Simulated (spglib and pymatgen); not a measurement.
```cif
data_Fe3Ga4V9
_chemical_formula_sum 'V9 Ga4 Fe3'
_space_group_name_H-M_alt 'Pm'
_space_group_IT_number 6
_space_group_name_Hall 'P -2y'
_cell_length_a 4.69797
_cell_length_b 4.65955
_cell_length_c 9.47991
_cell_angle_alpha 90.000
_cell_angle_beta 90.011
_cell_angle_gamma 90.000
loop_
_atom_site_label
_atom_site_type_symbol
_atom_site_symmetry_multiplicity
_atom_site_Wyckoff_symbol
_atom_site_fract_x
_atom_site_fract_y
_atom_site_fract_z
_atom_site_occupancy
V1 V 1 b 0.74777 0.50000 0.49889 1
V2 V 2 c 0.00334 0.24923 0.75235 1
V3 V 2 c 0.99861 0.24745 0.24940 1
V4 V 1 a 0.49880 0.00000 0.87656 1
V5 V 1 a 0.49821 0.00000 0.37625 1
V6 V 1 b 0.25937 0.50000 0.99860 1
V7 V 1 b 0.24848 0.50000 0.49905 1
Ga1 Ga 1 b 0.50233 0.50000 0.74932 1
Ga2 Ga 1 b 0.50137 0.50000 0.24914 1
Ga3 Ga 1 a 0.99540 0.00000 0.00047 1
Ga4 Ga 1 a 0.99789 0.00000 0.50056 1
Fe1 Fe 1 a 0.49696 0.00000 0.62679 1
Fe2 Fe 1 a 0.49789 0.00000 0.12320 1
Fe3 Fe 1 b 0.75163 0.50000 0.99768 1
```

**Question.** Do the factor-group analysis of the Γ-point phonons.

**Answer.** Point group m, 16 atoms in the primitive cell, 48 modes. Γ = 30A' + 18A''. Acoustic: 2A' + A''. IR active: 28A' + 17A''. Raman active: 28A' + 17A''. Silent: none. (Labels as in phonopy's character tables, standard setting.)

Structure: Materials Project mp-1216513, relaxed with DFT. Analysis: spglib and pymatgen, 0.01 Å.
